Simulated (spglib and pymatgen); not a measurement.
# Eu(FeAs)$_{2}$: a form to analyse

```yaml
crystal:
  lattice:
    - [-1.96991, 1.96991, 5.46338]
    - [1.96991, -1.96991, 5.46338]
    - [1.96991, 1.96991, -5.46338]
  atoms:
    - { symbol: Eu, position: [0.00000, 0.00000, 0.00000] }
    - { symbol: Fe, position: [0.25000, 0.75000, 0.50000] }
    - { symbol: Fe, position: [0.75000, 0.25000, 0.50000] }
    - { symbol: As, position: [0.64402, 0.64402, 0.00000] }
    - { symbol: As, position: [0.35598, 0.35598, 0.00000] }
```

### Question
Convert this structure to an XYZ file.

### Answer

```xyz
5
Lattice="-1.9699 1.9699 5.4634 1.9699 -1.9699 5.4634 1.9699 1.9699 -5.4634" Properties=species:S:1:pos:R:3 pbc="T T T"
Eu     0.0000     0.0000     0.0000
Fe     1.9699     0.0000     2.7317
Fe     0.0000     1.9699     2.7317
As     0.0000     0.0000     7.0370
As     0.0000     0.0000     3.8897
```

Structure: Materials Project mp-20890, relaxed with DFT. (spglib and pymatgen; tolerance 0.01 Å.)
